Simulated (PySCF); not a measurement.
Gas-phase reaction: 2 H3SiSiCl3 = 4 Si + 3 Cl2 + 3 H2

Method: PySCF energies plus ideal-gas RRHO corrections (1 bar). † marks an energy on the PBE0/def2-TZVP geometry and frequencies; other levels use their own. MP2 and CCSD(T) freeze the core. Open shells (unrestricted): Si (multiplicity 3, electronic degeneracy 9); the rest are closed-shell singlets. Spin-orbit splitting is ignored; it lowers the true energy and changes the entropy of Si. B3LYP is the form with VWN-RPA correlation. H3SiSiCl3: computed as isolated molecules; such fragments, hydroxides, amides, oligomers or adducts are transient or little studied in the gas. MP2 isn't extrapolated to the basis-set limit; its ΔH°(298 K) is 2681.5 kJ in def2-SVP and 2759.8 kJ in def2-TZVPP. CCSD(T) isn't extrapolated to the basis-set limit. The harmonic model lacks anharmonicity and excited electronic states, which grow with temperature; levels with a mode under 35 cm⁻¹ are left out. Internal rotation in H3SiSiCl3 is treated as a harmonic vibration of one conformer, which makes the entropy rough.

```
level              ΔE electronic, kJ  ΔH°(298 K), kJ  ΔS°(298 K), J/K  ΔG°(1200 K), kJ
-----------------  -----------------  --------------  ---------------  ---------------
B3LYP/def2-TZVP†                2639            2598              981             1421
BLYP/def2-TZVP†                 2540            2498              981             1321
CCSD(T)/def2-SVP†               2611            2570              981             1393
MP2/def2-TZVPP†                 2801            2760              981             1583
PBE/def2-TZVP†                  2695            2653              981             1476
PBE0/def2-SVP†                  2798            2757              981             1580
PBE0/def2-TZVP                  2755            2713              981             1536
r2SCAN/def2-TZVP†               2809            2768              981             1591
```
ΔH° is lowest at BLYP/def2-TZVP† and highest at r2SCAN/def2-TZVP†. No reference value is set beside these.
